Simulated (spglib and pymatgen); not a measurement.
## Rb2MnP2H3(O4F)2 in P2₁

Space group P2₁ (No. 4); a = 7.525 Å, b = 8.106 Å, c = 8.644 Å, α = 90.00°, β = 114.90°, γ = 90.00°

```
atom  site  symmetry       x       y       z
----  ----  --------  ------  ------  ------
Rb      2a         1  0.1369  0.6663  0.4399
Rb      2a         1  0.8690  0.3383  0.0546
Mn      2a         1  0.5006  0.4977  0.2529
H       2a         1  0.2865  0.2151  0.0621
H       2a         1  0.2891  0.2881  0.5563
H       2a         1  0.0259  0.4978  0.7513
P       2a         1  0.3253  0.3613  0.8670
P       2a         1  0.3118  0.1327  0.3604
O       2a         1  0.2090  0.2355  0.9323
O       2a         1  0.2050  0.2649  0.4314
O       2a         1  0.4750  0.0477  0.5169
O       2a         1  0.4806  0.4507  0.0229
O       2a         1  0.1666  0.4823  0.7434
O       2a         1  0.1508  0.0156  0.2446
O       2a         1  0.4216  0.2748  0.7649
O       2a         1  0.4071  0.2227  0.2571
F       2a         1  0.2328  0.5532  0.1656
F       2a         1  0.7682  0.4443  0.3371
```

Task: Do the factor-group analysis of the Γ-point phonons.

Result: Point group 2, 36 atoms in the primitive cell, 108 modes. Γ = 54A + 54B. Acoustic: A + 2B. IR active: 53A + 52B. Raman active: 53A + 52B. Silent: none. (Labels as in phonopy's character tables, standard setting.)

Task: State what symmetry allows for the dielectric, piezoelectric and elastic tensors.

Result: 
| Property | Result |
|---|---|
| Point group | 2 |
| Centre of inversion | no |
| Chiral (Sohncke) group | yes |
| Spontaneous polarisation | allowed, components y |
| Dielectric tensor | 4 independent; non-zero ε11, ε22, ε33, ε13 |
| Piezoelectric tensor | 8 independent; non-zero d14, d16, d21, d22, d23, d25, d34, d36 |
| Elastic tensor | 13 independent; non-zero C11, C12, C13, C15, C22, C23, C25, C33, C35, C44, C46, C55, C66 |

(Cartesian frame: b along y, a along x; Voigt indices.)

Coordinates from mp-1220230 of the Materials Project (computed, not measured). By spglib and pymatgen, symprec 0.01 Å.
